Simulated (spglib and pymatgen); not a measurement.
Film: YHo, P-6m2 (No. 187), a = b = 3.6110 Å, c = 5.7992 Å, α = β = 90.00°, γ = 120.00°.

Substrate: Pt, Fm-3m (No. 225), a = b = c = 3.9432 Å, α = β = γ = 90.00°; face (110).

Q: How well do low-index faces of YHo match Pt (110)? Give a small common cell within about 3 % in length and 1 % in angle.

A: Several could match; the one computed here: lattice matching after Zur and McGill, cells up to 250 Å², about 3 % in length and 1 % in angle, strain as put on the film; geometry alone, chemistry at the interface ignored.

| film face | film meshes | substrate meshes | area (Å²) | side 1 (Å) | side 2 (Å) | angle (°) | strain 1 (%) | strain 2 (%) |
|---|---|---|---|---|---|---|---|---|
| (001) | 15 | 16 | 175.9 | 11.15 | 16.73 | 70.5 | +3.0 | +1.1 |
| (100) | 6 | 12 | 131.9 | 11.15 | 11.83 | 90.0 | +3.0 | +2.0 |
| (110) | 6 | 19 | 208.9 | 12.15 | 17.19 | 90.0 | -2.8 | -1.2 |
| (101) | 5 | 11 | 120.9 | 6.83 | 17.85 | 82.7 | -0.0 | +1.8 |

Pt: Structure: Materials Project mp-126, relaxed with DFT.

The structure is the DFT-relaxed one (GGA, GGA+U or r2SCAN) of Materials Project entry mp-1215900. (spglib and pymatgen; tolerance 0.01 Å.)
